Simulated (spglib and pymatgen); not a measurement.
## SmSnPt in Pnma

```cif
data_Pt4Sm4Sn4
_chemical_formula_sum 'Sm4 Sn4 Pt4'
_space_group_name_H-M_alt 'Pnma'
_space_group_IT_number 62
_space_group_name_Hall '-P 2ac 2n'
_cell_length_a 7.35900
_cell_length_b 4.60023
_cell_length_c 8.02496
_cell_angle_alpha 90.000
_cell_angle_beta 90.000
_cell_angle_gamma 90.000
loop_
_atom_site_label
_atom_site_type_symbol
_atom_site_symmetry_multiplicity
_atom_site_Wyckoff_symbol
_atom_site_fract_x
_atom_site_fract_y
_atom_site_fract_z
_atom_site_occupancy
Sm1 Sm 4 c 0.48843 0.25000 0.30368 1
Sn1 Sn 4 c 0.17782 0.75000 0.41622 1
Pt1 Pt 4 c 0.21263 0.25000 0.59028 1
```

Decompose the zone-centre vibrations into irreducible representations and say which are IR or Raman active.

Point group mmm, 12 atoms in the primitive cell, 36 modes. Γ = 6Ag + 3B1g + 6B2g + 3B3g + 3Au + 6B1u + 3B2u + 6B3u. Acoustic: B1u + B2u + B3u. IR active: 5B1u + 2B2u + 5B3u. Raman active: 6Ag + 3B1g + 6B2g + 3B3g. Silent: 3Au. (Labels as in phonopy's character tables, standard setting.)

The structure is the DFT-relaxed one (GGA, GGA+U or r2SCAN) of Materials Project entry mp-21161. (spglib and pymatgen; tolerance 0.01 Å.)
